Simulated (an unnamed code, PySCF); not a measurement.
Some isomers of C$_{4}$H$_{3}$O$_{2}$, charge -1, singlet:

A. Oc1cc[c-]o1
B. Oc1c[c-]co1
C. Oc1[c-]cco1
D. [O-]c1ccco1

Quantity: relative energy (enthalpy at 298 K, with B3LYP-D3(BJ) rigid-rotor harmonic-oscillator terms), kcal/mol. Each molecule is optimised on its own at B3LYP-D3(BJ)/def2-TZVP (unnamed code), one conformer each, not searched for the lowest. Frequencies are from the unnamed code or PySCF. Unstable Hartree-Fock reference: Oc1[c-]cco1. Correlated levels leave the core frozen unless marked. Spin-orbit coupling is left out. Non-relativistic. CBS marks a two-point X^-3 extrapolation of the correlation energy; Hartree-Fock from the larger set. Anions need diffuse functions, which plain sets lack and def2-D sets hold few of. Values are relative to the lowest entry of each level; other isomers of the formula, not listed, may lie lower.

```csv
,HF/aug-cc-pVQZ (unnamed code),PBE-D4/def2-TZVPD (unnamed code + dftd4),B3LYP/def2-TZVPD (unnamed code),"CCSD(T)/CBS(aug-cc-pVTZ,aug-cc-pVQZ) (unnamed code)"
A,48.7,53.1,52.3,[?]
B,54.8,58.2,57.8,[?]
C,57.0,57.8,58.0,[?]
D,0.0,0.0,0.0,[?]
```

Q: Some entries are withheld; supply them.

A: 
- A, CCSD(T)/CBS(aug-cc-pVTZ,aug-cc-pVQZ) (unnamed code): 48.3
- B, CCSD(T)/CBS(aug-cc-pVTZ,aug-cc-pVQZ) (unnamed code): 53.9
- C, CCSD(T)/CBS(aug-cc-pVTZ,aug-cc-pVQZ) (unnamed code): 54.1
- D, CCSD(T)/CBS(aug-cc-pVTZ,aug-cc-pVQZ) (unnamed code): 0.0
